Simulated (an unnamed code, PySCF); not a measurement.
Constitutional and geometric isomers with formula CH5BSi. All species are isolated molecules in the gas phase. One relaxed conformer stands for each flexible species; it need not be the lowest. Strings in code marks are SMILES.

Quantity: electronic energy of isomers of CH5BSi relative to `[H]/B=C\[SiH3]`, in eV. The restricted reference of `B=[SiH]C`, `B[SiH]=C` and `CB=[SiH2]` is unstable towards unrestricted orbitals.

Level 1: frozen-core CCSD(T)/cc-pVQZ // B3LYP-D3(BJ)/def2-TZVP (unnamed code)
Level 2: PBE/cc-pVTZ // B3LYP-D3(BJ)/def2-TZVP (unnamed code)
Level 3: PBE0/cc-pVTZ // B3LYP-D3(BJ)/def2-TZVP (unnamed code)
Level 4: HF/6-31G* // B3LYP-D3(BJ)/def2-TZVP (PySCF)

```tsv
species	level 2	level 3	level 4
`CB=[SiH2]`	0.61	0.73	1.08
`B1C[SiH2]1`	0.152	0.217	0.76
`BC=[SiH2]`	-0.009	0.031	0.107
`C=B[SiH3]`	0.229	0.272	0.351
`B=[SiH]C`	1.11	1.15	1.35
`B[SiH]=C`	0.53	0.65	0.81
```

**Question.** What does level 1 give for each, and how far do the other levels lie from it on average?

**Answer.** 
- `CB=[SiH2]`: 0.88
- `B1C[SiH2]1`: 0.417
- `BC=[SiH2]`: 0.074
- `C=B[SiH3]`: 0.342
- `B=[SiH]C`: 1.23
- `B[SiH]=C`: 0.66
Mean absolute difference from level 1, which has limits of its own, over these rows (drawn at random from the members that have all these levels): level 2 0.165 eV, level 3 0.094 eV, level 4 0.140 eV.
